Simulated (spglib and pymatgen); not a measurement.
La$_{5}$ZnPb$_{3}$ in P6₃/mcm

```cif
data_La10Pb6Zn2
_chemical_formula_sum 'La10 Zn2 Pb6'
_space_group_name_H-M_alt 'P63/mcm'
_space_group_IT_number 193
_space_group_name_Hall '-P 6c 2'
_cell_length_a 9.82996
_cell_length_b 9.82996
_cell_length_c 6.93621
_cell_angle_alpha 90.000
_cell_angle_beta 90.000
_cell_angle_gamma 120.000
loop_
_atom_site_label
_atom_site_type_symbol
_atom_site_symmetry_multiplicity
_atom_site_Wyckoff_symbol
_atom_site_fract_x
_atom_site_fract_y
_atom_site_fract_z
_atom_site_occupancy
La1 La 6 g 0.26934 0.26934 0.75000 1
La2 La 4 d 0.33333 0.66667 0.00000 1
Zn1 Zn 2 b 0.00000 0.00000 0.00000 1
Pb1 Pb 6 g 0.37855 0.37855 0.25000 1
```

Problem. Describe the stacking of atomic layers parallel to (001) and the surface mesh of an ideal cut.

Solution. Surface mesh 9.830 Å × 9.830 Å, angle 120.0°, area 83.68 Å². The stacking repeats (up to a lateral shift) every 6.936 Å. Layers (atoms within 0.1 Å grouped), per mesh:

```tsv
layer	height (Å)	atoms	gap to next (Å)
1	0.00	La3 Pb3	1.73
2	1.73	La2 Zn	1.73
3	3.47	La3 Pb3	1.73
4	5.20	La2 Zn	1.73
```

Coordinates from mp-1188901 of the Materials Project (computed, not measured). Analysis: spglib and pymatgen, 0.01 Å.
